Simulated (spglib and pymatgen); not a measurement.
**BaLa$_{2}$FeS$_{5}$: one structure**

An unreduced description of a crystal follows.

```cif
data_Ba2Fe2La4S10
_chemical_formula_sum 'Ba2 Fe2 La4 S10'
_space_group_name_H-M_alt 'P 1'
_space_group_IT_number 1
_cell_length_a 13.51213
_cell_length_b 21.04512
_cell_length_c 8.81712
_cell_angle_alpha 137.558
_cell_angle_beta 140.018
_cell_angle_gamma 15.617
loop_
_space_group_symop_operation_xyz
  'x, y, z'
loop_
_atom_site_label
_atom_site_type_symbol
_atom_site_fract_x
_atom_site_fract_y
_atom_site_fract_z
_atom_site_occupancy
Ba1 Ba 0.48466 0.84001 0.43210 1
Ba2 Ba 0.98466 0.84001 0.43210 1
Fe1 Fe 0.48466 0.34001 0.93210 1
Fe2 Fe 0.98466 0.34001 0.93210 1
La1 La 0.24611 0.66571 0.93210 1
La2 La 0.07181 0.34001 0.60640 1
La3 La 0.22321 0.01431 0.93210 1
La4 La 0.39751 0.34001 0.25780 1
S1 S 0.74549 0.34001 0.22816 1
S2 S 0.72383 0.34001 0.63604 1
S3 S 0.23466 0.84001 0.43210 1
S4 S 0.54155 0.04395 0.93210 1
S5 S 0.92777 0.63607 0.93210 1
S6 S 0.44943 0.34001 0.63604 1
S7 S 0.01989 0.34001 0.22816 1
S8 S 0.65337 0.63607 0.93210 1
S9 S 0.73466 0.84001 0.43210 1
S10 S 0.81595 0.04395 0.93210 1
```

Question: What is the symmetry of this crystal? Give space group, standard cell and sites.

Answer: Tetragonal, point group 4/mmm, Pearson symbol tI36; the primitive cell holds 18 atoms. Sites, in one of the equivalent choices of origin:

Space group I4/mcm (No. 140); a = 8.012 Å, b = 8.012 Å, c = 13.512 Å, α = 90.00°, β = 90.00°, γ = 90.00°

| atom | site | symmetry | x | y | z |
|---|---|---|---|---|---|
| Ba | 4a | 422 | 0.0000 | 0.0000 | 0.2500 |
| La | 8h | m.2m | 0.3371 | 0.1629 | 0.0000 |
| Fe | 4b | -42m | 0.0000 | 0.5000 | 0.2500 |
| S | 16l | ..m | 0.1480 | 0.3520 | 0.1372 |
| S | 4c | 4/m.. | 0.0000 | 0.0000 | 0.0000 |

Structure: Materials Project mp-16531, relaxed with DFT. Analysis: spglib and pymatgen, 0.01 Å.
